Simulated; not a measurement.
# Transmission past a defect: armchair graphene nanoribbon (N = 4, H edges), Co placed on top of one C, part 3 of 5

What does the defect do to the conductance?

DFT PBE, plane waves, PAW; relaxation of a wire's period (the session's first sound run).

So far. Step 2 (Relaxing the period): The cell's length comes to 4.324 Å with spin left out. Step 3 (The wire at its relaxed period): At the computed energy nearest the Fermi level there are 0 channels a spin; the gap is 2.46 eV.

**4. Relaxation of the scattering region**

This step: DFT PBE, plane waves, PAW; relaxation of a junction in a wire, ends held.

System of this step: armchair graphene nanoribbon (N = 4, H edges), Co placed on top of one C. The cell holds 85 atoms: 56 C, 28 H and 1 Co. Cell: a = 12.543 Å, b = 7.000 Å, c = 30.267 Å, α = 90.0°, β = 90.0°, γ = 90.0°. Regions: held atoms, 48 atoms (32 C and 16 H); free atoms, 37 atoms (24 C, 12 H and 1 Co). Vacuum lies along a and b. The structure's axis is c.

37 atoms at the defect are free to relax, while 48 stay where the perfect wire has them, so that the ends still repeat as a lead. The cutoff is set under the files' recommended one to save time.

File input.yaml:

```yaml
crystal:
  lattice:
    - [12.543, 0.0, 0.0]
    - [0.0, 7.0, 0.0]
    - [0.0, 0.0, 30.2674500853]
  atoms:
    - { symbol: C, position: [0.354757898, 0.5, 0.001179639] }
    - { symbol: C, position: [0.548978842, 0.5, 0.999903585] }
    - { symbol: C, position: [0.354757898, 0.5, 0.046439409] }
    - { symbol: C, position: [0.548978842, 0.5, 0.047715463] }
    - { symbol: H, position: [0.721727157, 0.5, 0.055671512] }
    - { symbol: H, position: [0.27823797, 0.5, 0.063376107] }
    - { symbol: C, position: [0.450986285, 0.5, 0.071332156] }
    - { symbol: C, position: [0.645207229, 0.5, 0.07260821] }
    - { symbol: C, position: [0.450986285, 0.5, 0.119144034] }
    - { symbol: C, position: [0.645207229, 0.5, 0.11786798] }
    - { symbol: H, position: [0.27823797, 0.5, 0.127100083] }
    - { symbol: H, position: [0.721727157, 0.5, 0.134804679] }
    - { symbol: C, position: [0.354757898, 0.5, 0.144036782] }
    - { symbol: C, position: [0.548978842, 0.5, 0.142760728] }
    - { symbol: C, position: [0.354757898, 0.5, 0.189296552] }
    - { symbol: C, position: [0.548978842, 0.5, 0.190572605] }
    - { symbol: H, position: [0.721727157, 0.5, 0.198528655] }
    - { symbol: H, position: [0.27823797, 0.5, 0.20623325] }
    - { symbol: C, position: [0.450986285, 0.5, 0.214189299] }
    - { symbol: C, position: [0.645207229, 0.5, 0.215465353] }
    - { symbol: C, position: [0.450986285, 0.5, 0.262001177] }
    - { symbol: C, position: [0.645207229, 0.5, 0.260725123] }
    - { symbol: H, position: [0.27823797, 0.5, 0.269957226] }
    - { symbol: H, position: [0.721727157, 0.5, 0.277661821] }
    - { symbol: C, position: [0.354757898, 0.5, 0.286893925] }
    - { symbol: C, position: [0.548978842, 0.5, 0.285617871] }
    - { symbol: C, position: [0.354757898, 0.5, 0.332153694] }
    - { symbol: C, position: [0.548978842, 0.5, 0.333429748] }
    - { symbol: H, position: [0.721727157, 0.5, 0.341385798] }
    - { symbol: H, position: [0.27823797, 0.5, 0.349090393] }
    - { symbol: C, position: [0.450986285, 0.5, 0.357046442] }
    - { symbol: C, position: [0.645207229, 0.5, 0.358322496] }
    - { symbol: C, position: [0.450986285, 0.5, 0.40485832] }
    - { symbol: C, position: [0.645207229, 0.5, 0.403582266] }
    - { symbol: H, position: [0.27823797, 0.5, 0.412814369] }
    - { symbol: H, position: [0.721727157, 0.5, 0.420518964] }
    - { symbol: C, position: [0.354757898, 0.5, 0.429751067] }
    - { symbol: C, position: [0.548978842, 0.5, 0.428475014] }
    - { symbol: C, position: [0.354757898, 0.5, 0.475010837] }
    - { symbol: C, position: [0.548978842, 0.5, 0.476286891] }
    - { symbol: H, position: [0.721727157, 0.5, 0.484242941] }
    - { symbol: H, position: [0.27823797, 0.5, 0.491947536] }
    - { symbol: C, position: [0.450986285, 0.5, 0.499903585] }
    - { symbol: C, position: [0.645207229, 0.5, 0.501179639] }
    - { symbol: C, position: [0.450986285, 0.5, 0.547715463] }
    - { symbol: C, position: [0.645207229, 0.5, 0.546439409] }
    - { symbol: H, position: [0.27823797, 0.5, 0.555671512] }
    - { symbol: H, position: [0.721727157, 0.5, 0.563376107] }
    - { symbol: C, position: [0.354757898, 0.5, 0.57260821] }
    - { symbol: C, position: [0.548978842, 0.5, 0.571332156] }
    - { symbol: C, position: [0.354757898, 0.5, 0.61786798] }
    - { symbol: C, position: [0.548978842, 0.5, 0.619144034] }
    - { symbol: H, position: [0.721727157, 0.5, 0.627100083] }
    - { symbol: H, position: [0.27823797, 0.5, 0.634804679] }
    - { symbol: C, position: [0.450986285, 0.5, 0.642760728] }
    - { symbol: C, position: [0.645207229, 0.5, 0.644036782] }
    - { symbol: C, position: [0.450986285, 0.5, 0.690572605] }
    - { symbol: C, position: [0.645207229, 0.5, 0.689296552] }
    - { symbol: H, position: [0.27823797, 0.5, 0.698528655] }
    - { symbol: H, position: [0.721727157, 0.5, 0.70623325] }
    - { symbol: C, position: [0.354757898, 0.5, 0.715465353] }
    - { symbol: C, position: [0.548978842, 0.5, 0.714189299] }
    - { symbol: C, position: [0.354757898, 0.5, 0.760725123] }
    - { symbol: C, position: [0.548978842, 0.5, 0.762001177] }
    - { symbol: H, position: [0.721727157, 0.5, 0.769957226] }
    - { symbol: H, position: [0.27823797, 0.5, 0.777661821] }
    - { symbol: C, position: [0.450986285, 0.5, 0.785617871] }
    - { symbol: C, position: [0.645207229, 0.5, 0.786893925] }
    - { symbol: C, position: [0.450986285, 0.5, 0.833429748] }
    - { symbol: C, position: [0.645207229, 0.5, 0.832153694] }
    - { symbol: H, position: [0.27823797, 0.5, 0.841385798] }
    - { symbol: H, position: [0.721727157, 0.5, 0.849090393] }
    - { symbol: C, position: [0.354757898, 0.5, 0.858322496] }
    - { symbol: C, position: [0.548978842, 0.5, 0.857046442] }
    - { symbol: C, position: [0.354757898, 0.5, 0.903582266] }
    - { symbol: C, position: [0.548978842, 0.5, 0.90485832] }
    - { symbol: H, position: [0.721727157, 0.5, 0.912814369] }
    - { symbol: H, position: [0.27823797, 0.5, 0.920518964] }
    - { symbol: C, position: [0.450986285, 0.5, 0.928475014] }
    - { symbol: C, position: [0.645207229, 0.5, 0.929751067] }
    - { symbol: C, position: [0.450986285, 0.5, 0.976286891] }
    - { symbol: C, position: [0.645207229, 0.5, 0.975010837] }
    - { symbol: H, position: [0.27823797, 0.5, 0.984242941] }
    - { symbol: H, position: [0.721727157, 0.5, 0.991947536] }
    - { symbol: Co, position: [0.645207229, 0.788571429, 0.501179639], spin: 2.0 }
magnetization:
  spin_polarized: true
kpoints:
  mp_grid: { grid: [1, 1, 1] }
scf:
  occupations: { method: fermi_dirac, width: 0.1 }
hamiltonian:
  xc: pbe
relax:
  constraints:
    - { sites: [0, 1, 2, 3, 4, 5, 6, 7, 8, 9, 10, 11, 12, 13, 14, 15, 16, 17, 18, 19, 20, 21, 22, 23, 60, 61, 62, 63, 64, 65, 66, 67, 68, 69, 70, 71, 72, 73, 74, 75, 76, 77, 78, 79, 80, 81, 82, 83] }
  f_tol: 0.07
  max_steps: 30
basis:
  ecutwfc: "340 eV"
```

The run is started by

```sh
dft run input.yaml --threads 8 --pin off --max-ram 16384MiB --backend cpu --events-out ev --progress --plain --runs-dir out
```

Numbers of over 12 decimals in the logs are rounded to 6 here.

Log:

```text
[...]
Crystal: 85 atoms, lattice volume = 2657.512 Å³
Basis set: ecut = 340 eV, 37915 PW (Γ), exchange–correlation on 160×90×384 points (8 copies of the dense FFT grid, shifted against one another)
Bands: 221, of which v1, the nominal top of the filled ones, is band 135 counted from 1 (134 counted from 0)
Symmetry: 1 space group operations
[...]
k-points: 1
[...]
Starting moments: Σ|m| = 2 μB on 1 of 85 sites
[...]
SCF iter   1: F=—  HF=-19665.781733 eV  |F-HF|=—  |Δ(HF+E_count)|=         —  Δρ=3.59e-2 (↑3.37e-2 ↓3.59e-2)  dr2=1.35e2  dr2_m=4.04e-1  M=1.040 μB ∫|m|=1.782 μB  β_m=0.30  ethr=3.10e-3  ⟨swp⟩=7.0  Hψ=2202  notcnv=0  defer=51
[...]
spin=Collinear: Resta preconditioning applied to the charge; magnetization (m = ρ↑ − ρ↓) channel mixes plain (no charge-response kernel on spin).
SCF iter   2: F=—  HF=-19633.905445 eV  |F-HF|=—  |Δ(HF+E_count)|=    3.19e1  Δρ=5.16e-2 (↑2.42e-2 ↓5.16e-2)  dr2=1.83e2  dr2_m=8.00e0  M=3.738 μB ∫|m|=4.643 μB  β_m=1.00  ethr=3.10e-3  ⟨swp⟩=3.0  Hψ=871  notcnv=0  defer=126
[...]
spin=Collinear: LDOS preconditioning applied to the charge; magnetization (m = ρ↑ − ρ↓) channel mixes plain (no charge-response kernel on spin).
SCF iter   3: F=—  HF=-19620.778129 eV  |F-HF|=—  |Δ(HF+E_count)|=    1.31e1  Δρ=2.21e-2 (↑2.18e-2 ↓2.21e-2)  dr2=6.76e1  dr2_m=3.61e-2  M=3.958 μB ∫|m|=4.991 μB  β_m=0.30  ethr=3.10e-3  ⟨swp⟩=3.0  Hψ=823  notcnv=0  defer=130
[...]
SCF iter   8: F=—  HF=-19614.787122 eV  |F-HF|=—  |Δ(HF+E_count)|=   3.16e-2  Δρ=4.69e-3 (↑2.33e-3 ↓4.69e-3)  dr2=2.67e-1  dr2_m=2.77e-1  M=2.557 μB ∫|m|=2.762 μB  β_m=0.30  ethr=3.13e-4  ⟨swp⟩=3.5  Hψ=720  notcnv=0  defer=137
[...]
spin-set hold released at iteration 8 (site moments contracting): the magnetisation degrees of freedom join the quasi-Newton model from the next iteration; the mixer history was flushed
SCF iter   9: F=—  HF=-19614.819708 eV  |F-HF|=—  |Δ(HF+E_count)|=   3.26e-2  Δρ=3.73e-3 (↑1.46e-3 ↓3.73e-3)  dr2=1.82e-1  dr2_m=1.50e-1  M=2.560 μB ∫|m|=2.772 μB  β_m=0.65  ethr=9.91e-5  ⟨swp⟩=3.5  Hψ=459  notcnv=0  defer=134
[...]
SCF iter  27: F=-19615.008193 eV  HF=-19615.008241 eV  |F-HF|=4.78e-5  |Δ(HF+E_count)|=   3.58e-5  Δρ=3.02e-5 (↑1.70e-5 ↓3.02e-5)  dr2=6.32e-5  dr2_m=4.42e-6  M=2.850 μB ∫|m|=3.103 μB  ethr=4.65e-9  ⟨swp⟩=2.0  Hψ=1210  notcnv=0
SCF 1 converged in 27 iterations: F = -19615.008193 eV  dr2 = 6.32e-5
[...]
relax step   1: F+E_penalty+E_count = -19615.00819282 eV  Δ(F+E_penalty+E_count) = +0.000e0 eV  max|allowed force component| = 1.364e0 eV/Å  Δτ_max = 0.0000 Å  (27 SCF iters, dr2 threshold 1.00e-4 eV, accepted)
[...]
Starting moments: Σ|m| = 2 μB on 1 of 85 sites; this step starts from the density that it was given
[...]
SCF iter  11: F=-19615.116023 eV  HF=-19615.116081 eV  |F-HF|=5.78e-5  |Δ(HF+E_count)|=   5.47e-5  Δρ=3.48e-5 (↑1.59e-5 ↓3.48e-5)  dr2=7.82e-5  dr2_m=5.97e-6  M=2.829 μB ∫|m|=3.090 μB  ethr=1.35e-8  ⟨swp⟩=2.0  Hψ=1161  notcnv=0
SCF 2 converged in 11 iterations: F = -19615.116023 eV  dr2 = 7.82e-5
relax step   2: F+E_penalty+E_count = -19615.11602340 eV  Δ(F+E_penalty+E_count) = -1.078e-1 eV  max|allowed force component| = 8.100e-1 eV/Å  Δτ_max = 0.0994 Å  (11 SCF iters, dr2 threshold 1.00e-4 eV, accepted)
SCF iter   1: F=—  HF=-19614.720699 eV  |F-HF|=—  |Δ(HF+E_count)|=         —  Δρ=6.64e-3 (↑2.48e-3 ↓6.64e-3)  dr2=3.58e-1  dr2_m=3.15e-1  M=2.599 μB ∫|m|=2.931 μB  β_m=0.30  ethr=8.28e-4  ⟨swp⟩=5.0  Hψ=1361  notcnv=0  defer=123
[...]
SCF iter  18: F=-19615.191395 eV  HF=-19615.191397 eV  |F-HF|=2.32e-6  |Δ(HF+E_count)|=   1.54e-5  Δρ=1.97e-5 (↑4.87e-6 ↓1.97e-5)  dr2=8.15e-6  dr2_m=2.32e-6  M=2.722 μB ∫|m|=3.026 μB  ethr=1.06e-8  ⟨swp⟩=4.0  Hψ=1003  notcnv=0
SCF 3 converged in 18 iterations: F = -19615.191395 eV  dr2 = 8.15e-6
relax step   3: F+E_penalty+E_count = -19615.19139477 eV  Δ(F+E_penalty+E_count) = -7.537e-2 eV  max|allowed force component| = 4.969e-1 eV/Å  Δτ_max = 0.1963 Å  (18 SCF iters, dr2 threshold 4.10e-5 eV, accepted)
[...]
relax step   4: F+E_penalty+E_count = -19615.28994483 eV  Δ(F+E_penalty+E_count) = -9.855e-2 eV  max|allowed force component| = 7.405e-1 eV/Å  Δτ_max = 0.1965 Å  (30 SCF iters, dr2 threshold 8.71e-5 eV, accepted)
[...]
relax step   5: F+E_penalty+E_count = -19615.36766298 eV  Δ(F+E_penalty+E_count) = -7.772e-2 eV  max|allowed force component| = 5.046e-1 eV/Å  Δτ_max = 0.1920 Å  (13 SCF iters, dr2 threshold 1.00e-4 eV, accepted)
[...]
relax step   6: F+E_penalty+E_count = -19615.39013223 eV  Δ(F+E_penalty+E_count) = -2.247e-2 eV  max|allowed force component| = 1.225e-1 eV/Å  Δτ_max = 0.0637 Å  (8 SCF iters, dr2 threshold 1.00e-4 eV, accepted)
[...]
relax step   7: F+E_penalty+E_count = -19615.40170948 eV  Δ(F+E_penalty+E_count) = -1.158e-2 eV  max|allowed force component| = 7.787e-2 eV/Å  Δτ_max = 0.1329 Å  (19 SCF iters, accepted)
[...]
relax step   8: F+E_penalty+E_count = -19615.40468248 eV  Δ(F+E_penalty+E_count) = -2.973e-3 eV  max|allowed force component| = 1.461e-1 eV/Å  Δτ_max = 0.0843 Å  (19 SCF iters, accepted)
[...]
relax step   9: F+E_penalty+E_count = -19615.40683603 eV  Δ(F+E_penalty+E_count) = -2.154e-3 eV  max|allowed force component| = 5.372e-2 eV/Å  Δτ_max = 0.0579 Å  (9 SCF iters, dr2 threshold 8.62e-6 eV, accepted)
[...]
SCF iter  11: F=-19615.406841 eV  HF=-19615.406841 eV  |F-HF|=4.60e-8  |Δ(HF+E_count)|=   1.25e-8  Δρ=6.74e-7 (↑4.28e-7 ↓6.74e-7)  dr2=5.65e-8  dr2_m=2.46e-9  M=1.051 μB ∫|m|=1.750 μB  ethr=3.72e-11  ⟨swp⟩=2.0  Hψ=1305  notcnv=0
SCF 10 converged in 11 iterations: F = -19615.406841 eV  dr2 = 5.65e-8
relax step  10: F+E_penalty+E_count = -19615.40684076 eV  Δ(F+E_penalty+E_count) = -4.730e-6 eV  max|allowed force component| = 5.348e-2 eV/Å  Δτ_max = 0.0000 Å  (11 SCF iters, accepted)
SCF converged after 11 iterations
Magnetization: 1.0509 μB (135.0254 up, 133.9746 down)
Absolute magnetization: 1.7493 μB (∫|ρ↑−ρ↓|, with the PAW one-centre terms)
[...]
atom  11  H     -0.04147209     0.00029366    -0.02378265
  atom  12  H      0.04149509    -0.00007989     0.02363411
  atom  13  C      0.02532360     0.00049905    -0.01347897
  atom  14  C     -0.00706609     0.00051492     0.00121007
  atom  15  C      0.02632254    -0.00171128     0.01241415
  atom  16  C     -0.01236238     0.00261916    -0.00215651
  atom  17  H      0.04150897    -0.00303219    -0.02483830
  atom  18  H     -0.04159822    -0.00015877     0.02370183
  atom  19  C      0.00375600    -0.00511292    -0.00765898
  atom  20  C     -0.01652086    -0.00500527    -0.00934119
  atom  21  C     -0.01110028     0.00224324    -0.03682009
  atom  22  C     -0.00350475     0.01344577    -0.03928320
  atom  23  H     -0.03035118    -0.00443785    -0.01812540
  atom  24  H      0.03690793    -0.00513976     0.01713134
  atom  25  C      0.00120911     0.00101522     0.00649278
  atom  26  C     -0.00073261     0.00344154    -0.00417892
  atom  27  C      0.00290291    -0.00131333    -0.00331941
  atom  28  C      0.00311095     0.00250290     0.00394732
  atom  29  H     -0.00620046    -0.00498262     0.00172733
  atom  30  H      0.00002777    -0.00215025    -0.00032639
  atom  31  C     -0.00499179    -0.00479973     0.00729403
  atom  32  C      0.00626319     0.01378903    -0.00592022
  atom  33  C      0.01364494     0.02088371    -0.00578789
  atom  34  C     -0.00463488    -0.00118509     0.01159840
  atom  35  H      0.00096029    -0.01300381    -0.00127025
  atom  36  H     -0.00175020     0.00818954     0.00381892
  atom  37  C     -0.00980458     0.00146407     0.00840007
  atom  38  C     -0.00572000    -0.01232621    -0.00882966
  atom  39  C     -0.00538836    -0.00763683    -0.01287835
  atom  40  C      0.03510156     0.02048775     0.01121635
[...]
atom  74  C     -0.01040262     0.00089298     0.00174397
  atom  75  C      0.02522666    -0.00008025     0.01283517
  atom  76  C     -0.00715713    -0.00003112    -0.00068365
  atom  77  H      0.04154086    -0.00002037    -0.02361304
  atom  78  H     -0.04144479     0.00012576     0.02370434
  atom  79  C      0.00656246    -0.00012791    -0.00056240
  atom  80  C     -0.02449425     0.00006202    -0.01206957
  atom  81  C      0.00724636     0.00004060     0.00095646
  atom  82  C     -0.02470807     0.00001318     0.01216136
  atom  83  H     -0.04145960     0.00000343    -0.02363524
  atom  84  H      0.04146127    -0.00001930     0.02365355
  atom  85  Co    -0.01842449    -0.05348420    -0.01693420
  max |Σ_I F_I| component: 2.20e-4 eV/Å
--- Relaxed structure (10 steps of the walk, 10 accepted, 0 SCFs on fresh bases) ---
  F+E_penalty+E_count = -19615.40684076 eV   max|allowed force component| = 5.348e-2 eV/Å
  atoms:
    - { symbol: C, position: [0.354757898, 0.500000, 0.001179639] }
    - { symbol: C, position: [0.548978842, 0.500000, 0.999903585] }
    - { symbol: C, position: [0.354757898, 0.500000, 0.046439409] }
    - { symbol: C, position: [0.548978842, 0.500000, 0.047715463] }
    - { symbol: H, position: [0.721727157, 0.500000, 0.055672] }
    - { symbol: H, position: [0.27823797, 0.500000, 0.063376107] }
    - { symbol: C, position: [0.450986, 0.500000, 0.071332156] }
    - { symbol: C, position: [0.645207229, 0.500000, 0.072608] }
    - { symbol: C, position: [0.450986, 0.500000, 0.119144034] }
    - { symbol: C, position: [0.645207229, 0.500000, 0.11786798] }
    - { symbol: H, position: [0.27823797, 0.500000, 0.127100083] }
    - { symbol: H, position: [0.721727157, 0.500000, 0.134804679] }
    - { symbol: C, position: [0.354757898, 0.500000, 0.144037] }
    - { symbol: C, position: [0.548978842, 0.500000, 0.142760728] }
    - { symbol: C, position: [0.354757898, 0.500000, 0.189296552] }
    - { symbol: C, position: [0.548978842, 0.500000, 0.190573] }
    - { symbol: H, position: [0.721727157, 0.500000, 0.198529] }
    - { symbol: H, position: [0.27823797, 0.500000, 0.206233] }
    - { symbol: C, position: [0.450986, 0.500000, 0.214189299] }
    - { symbol: C, position: [0.645207229, 0.500000, 0.215465353] }
    - { symbol: C, position: [0.450986, 0.500000, 0.262001177] }
    - { symbol: C, position: [0.645207229, 0.500000, 0.260725123] }
    - { symbol: H, position: [0.27823797, 0.500000, 0.269957226] }
    - { symbol: H, position: [0.721727157, 0.500000, 0.277661821] }
    - { symbol: C, position: [0.354803, 0.499861, 0.286885] }
    - { symbol: C, position: [0.548988, 0.500378, 0.285571] }
    - { symbol: C, position: [0.354908, 0.499681, 0.332166] }
    - { symbol: C, position: [0.549151, 0.501532, 0.333304] }
    - { symbol: H, position: [0.722154, 0.509081, 0.340934] }
    - { symbol: H, position: [0.278405, 0.499442, 0.349212] }
    - { symbol: C, position: [0.451272, 0.500479, 0.356932] }
    - { symbol: C, position: [0.645728, 0.505623, 0.358022] }
    - { symbol: C, position: [0.451387, 0.500922, 0.404739] }
    - { symbol: C, position: [0.646053, 0.507839, 0.403246] }
    - { symbol: H, position: [0.278762, 0.498924, 0.413047] }
    - { symbol: H, position: [0.722617, 0.514190, 0.420182] }
    - { symbol: C, position: [0.355724, 0.499443, 0.429724] }
    - { symbol: C, position: [0.549804, 0.504202, 0.428211] }
    - { symbol: C, position: [0.356832, 0.498930, 0.475133] }
    - { symbol: C, position: [0.550564, 0.505010, 0.475807] }
    - { symbol: H, position: [0.723214, 0.463691, 0.483234] }
    - { symbol: H, position: [0.280535, 0.497036, 0.492337] }
    - { symbol: C, position: [0.453201, 0.500685, 0.499639] }
    - { symbol: C, position: [0.650149, 0.506853, 0.500198] }
    - { symbol: C, position: [0.453147, 0.499618, 0.547906] }
    - { symbol: C, position: [0.650099, 0.506742, 0.547442] }
    - { symbol: H, position: [0.280605, 0.487770, 0.555158] }
    - { symbol: H, position: [0.723125, 0.463042, 0.564446] }
    - { symbol: C, position: [0.356792, 0.493594, 0.572390] }
    - { symbol: C, position: [0.550450, 0.504432, 0.571772] }
    - { symbol: C, position: [0.355580, 0.493301, 0.617804] }
    - { symbol: C, position: [0.549579, 0.503271, 0.619359] }
    - { symbol: H, position: [0.722375, 0.515328, 0.627344] }
    - { symbol: H, position: [0.278648, 0.488511, 0.634469] }
    - { symbol: C, position: [0.451175, 0.498474, 0.642822] }
    - { symbol: C, position: [0.645847, 0.507654, 0.644282] }
    - { symbol: C, position: [0.451048, 0.499133, 0.690624] }
    - { symbol: C, position: [0.645547, 0.504469, 0.689503] }
    - { symbol: H, position: [0.278205, 0.500510, 0.698452] }
    - { symbol: H, position: [0.721945, 0.508070, 0.706607] }
[...]
- { symbol: H, position: [0.721727157, 0.500000, 0.769957226] }
    - { symbol: H, position: [0.27823797, 0.500000, 0.777662] }
    - { symbol: C, position: [0.450986, 0.500000, 0.785618] }
    - { symbol: C, position: [0.645207229, 0.500000, 0.786894] }
    - { symbol: C, position: [0.450986, 0.500000, 0.833429748] }
    - { symbol: C, position: [0.645207229, 0.500000, 0.832153694] }
    - { symbol: H, position: [0.27823797, 0.500000, 0.841385798] }
    - { symbol: H, position: [0.721727157, 0.500000, 0.849090] }
    - { symbol: C, position: [0.354757898, 0.500000, 0.858322496] }
    - { symbol: C, position: [0.548978842, 0.500000, 0.857046442] }
    - { symbol: C, position: [0.354757898, 0.500000, 0.903582266] }
    - { symbol: C, position: [0.548978842, 0.500000, 0.904858] }
    - { symbol: H, position: [0.721727157, 0.500000, 0.912814369] }
    - { symbol: H, position: [0.27823797, 0.500000, 0.920518964] }
    - { symbol: C, position: [0.450986, 0.500000, 0.928475014] }
    - { symbol: C, position: [0.645207229, 0.500000, 0.929751067] }
    - { symbol: C, position: [0.450986, 0.500000, 0.976286891] }
    - { symbol: C, position: [0.645207229, 0.500000, 0.975010837] }
    - { symbol: H, position: [0.27823797, 0.500000, 0.984242941] }
    - { symbol: H, position: [0.721727157, 0.500000, 0.991947536] }
    - { symbol: Co, position: [0.660502, 0.764142, 0.524092] }
[key lines of the parts left out:]
Free energy (F): -19615.406841 eV
Fermi energy:    -1.093553 eV
```

It took 3.1 min on 8 threads of Arm Neoverse V1, shared host; peak memory 2.8 GiB.

Relaxation path:

| step | energy less that of the first step (eV) | largest force component (eV/Å) |
| --- | --- | --- |
| 1 | 0.0000 | 1.3641 |
| 2 | -0.1078 | 0.8100 |
| 3 | -0.1832 | 0.4969 |
| 4 | -0.2818 | 0.7405 |
| 5 | -0.3595 | 0.5046 |
| 6 | -0.3819 | 0.1225 |
| 7 | -0.3935 | 0.0779 |
| 8 | -0.3965 | 0.1461 |
| 9 | -0.3986 | 0.0537 |
| 10 | -0.3986 | 0.0535 |

The atoms that moved most (Å):

| atom | dx | dy | dz | length |
| --- | --- | --- | --- | --- |
| Co85 | 0.192 | -0.171 | 0.694 | 0.740 |
| H48 | 0.018 | -0.259 | 0.032 | 0.261 |
| H41 | 0.019 | -0.254 | -0.031 | 0.257 |
| H53 | 0.008 | 0.107 | 0.007 | 0.108 |
| H36 | 0.011 | 0.099 | -0.010 | 0.100 |
| H47 | 0.030 | -0.086 | -0.016 | 0.092 |
| C44 | 0.062 | 0.048 | -0.030 | 0.084 |
| C46 | 0.061 | 0.047 | 0.030 | 0.083 |

Numbers from this step:

| Quantity | Value |
| --- | --- |
| energy at zero smearing | -19615.3792 eV |
| total moment | 1.051 μB |
| absolute moment | 1.749 μB |

(Continued in part 4 of 5.)

[Logs are printed without paths, hosts, clocks, repeated set-up lines and the standing remarks that a program may print on its own settings, such as how far it seeks lower states.]

[Hosts, paths, dates, database ids (printed as entryN), source tags and the programs' standing remarks are cut or masked in the printed files.]
